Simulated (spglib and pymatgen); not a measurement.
NaIO$_{3}$ in Pnma

Space group Pnma (No. 62); a = 6.3727 Å, b = 8.0074 Å, c = 5.7129 Å, α = 90.00°, β = 90.00°, γ = 90.00°

```
atom  site  symmetry       x       y       z
----  ----  --------  ------  ------  ------
Na      4b        -1  0.0000  0.0000  0.5000
I       4c       .m.  0.0090  0.2500  0.0113
O       8d         1  0.1648  0.0818  0.1364
O       4c       .m.  0.0944  0.2500  0.7100
```

### Question
Do the factor-group analysis of the Γ-point phonons.

### Answer
Point group mmm, 20 atoms in the primitive cell, 60 modes. Γ = 7Ag + 5B1g + 7B2g + 5B3g + 8Au + 10B1u + 8B2u + 10B3u. Acoustic: B1u + B2u + B3u. IR active: 9B1u + 7B2u + 9B3u. Raman active: 7Ag + 5B1g + 7B2g + 5B3g. Silent: 8Au. (Labels as in phonopy's character tables, standard setting.)

### Question
State what symmetry allows for the dielectric, piezoelectric and elastic tensors.

### Answer
| Item | Result |
|---|---|
| Point group | mmm |
| Centre of inversion | yes |
| Chiral (Sohncke) group | no |
| Spontaneous polarisation | forbidden |
| Dielectric tensor | 3 independent; non-zero ε11, ε22, ε33 |
| Piezoelectric tensor | all zero |
| Elastic tensor | 9 independent; non-zero C11, C12, C13, C22, C23, C33, C44, C55, C66 |

(Cartesian frame: a along x, b in the xy plane; Voigt indices.)

The structure is the DFT-relaxed one (GGA, GGA+U or r2SCAN) of Materials Project entry mp-22989. (spglib and pymatgen; tolerance 0.01 Å.)
